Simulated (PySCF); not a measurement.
Gas-phase reaction: 2 GeO2 + 4 F → Ge2O2 + 2 F2O

Computed with PySCF (xtb for GFN2) and rigid-rotor harmonic-oscillator thermochemistry at 1 bar. † marks an energy on the PBE0/def2-TZVP geometry and frequencies; other levels use their own. CCSD(T) freezes the core. 6-31G* has spherical d functions here. Open shells (unrestricted): F (multiplicity 2, electronic degeneracy 6); the rest are closed-shell singlets. GFN2 has no spin-polarisation term. Spin-orbit splitting is ignored; it lowers the true energy and changes the entropy of F. B3LYP is the form with VWN-RPA correlation. Ge: all electrons, no relativistic terms. GeO2, Ge2O2: computed as isolated molecules; such fragments, hydroxides, amides, oligomers or adducts are transient or little studied in the gas. CCSD(T) isn't extrapolated to the basis-set limit; its ΔH°(298 K) is -272.8 kJ in def2-SVP and -324.8 kJ in def2-TZVPP. The harmonic model lacks anharmonicity and excited electronic states, which grow with temperature; levels with a mode under 35 cm⁻¹ are left out. Warning, large T1 diagnostic: GeO2 (CCSD(T)/def2-TZVPP†).

```csv
level,"ΔE electronic, kJ","ΔH°(298 K), kJ","ΔS°(298 K), J/K","ΔG°(1000 K), kJ"
B3LYP/def2-TZVP†,-404,-398,-341,-46
CCSD(T)/def2-TZVPP†,-331,-325,-341,27
GFN2-xTB,-420,-419,-336,-75
HF/6-31G*,79,90,-348,451
M06-2X/def2-TZVP†,-410,-404,-341,-52
PBE0/def2-SVP†,-447,-441,-341,-89
PBE0/def2-TZVP,-410,-404,-341,-52
r2SCAN/def2-TZVP†,-415,-409,-341,-57
LDA/def2-TZVP†,-801,-795,-341,-443
ωB97X-V/def2-TZVP†,-447,-441,-341,-89
```
ΔH° is lowest at LDA/def2-TZVP† and highest at HF/6-31G*. No reference value is set beside these.
